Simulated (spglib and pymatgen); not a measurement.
CaB₂H₈O₈: a form to analyse

Space group P-1 (No. 2); a = 5.733 Å, b = 7.734 Å, c = 7.986 Å, α = 65.27°, β = 71.80°, γ = 72.68°

```
atom  site  symmetry       x       y       z
----  ----  --------  ------  ------  ------
Ca      2i         1  0.1696  0.2344  0.8166
B       2i         1  0.1680  0.9744  0.2320
B       2i         1  0.3965  0.4353  0.2865
H       2i         1  0.4283  0.0554  0.3008
H       2i         1  0.3681  0.7998  0.0747
H       2i         1  0.0340  0.7442  0.4584
H       2i         1  0.8713  0.2033  0.2090
H       2i         1  0.5716  0.1721  0.4447
H       2i         1  0.6550  0.5423  0.0501
H       2i         1  0.3558  0.5704  0.4690
H       2i         1  0.1401  0.3617  0.2021
O       2i         1  0.6057  0.0660  0.6958
O       2i         1  0.2328  0.9165  0.0624
O       2i         1  0.0318  0.1291  0.6277
O       2i         1  0.0563  0.1848  0.1629
O       2i         1  0.5357  0.2340  0.3164
O       2i         1  0.5702  0.5749  0.1651
O       2i         1  0.2926  0.4653  0.4713
O       2i         1  0.1952  0.4797  0.1851
```

Primitive lattice vectors (Å):
```
5.7325  0.0000  0.0000
2.3021  7.3837  0.0000
2.4938  2.7218  7.0820
```

Question: Give the reciprocal lattice vectors (with 2π) and the volume of the Brillouin zone.

Answer: rows in 1/Å:
```
 1.0961  -0.3417  -0.2546
 0.0000   0.8510  -0.3270
 0.0000   0.0000   0.8872
```

Zone volume 0.8275 Å⁻³.

Question: Reduce the Γ-centred 6×5×5 Monkhorst–Pack mesh by symmetry and time reversal: how many points are left?

Answer: 76 of 150.

Coordinates from mp-1199389 of the Materials Project (computed, not measured). (spglib and pymatgen; tolerance 0.01 Å.)
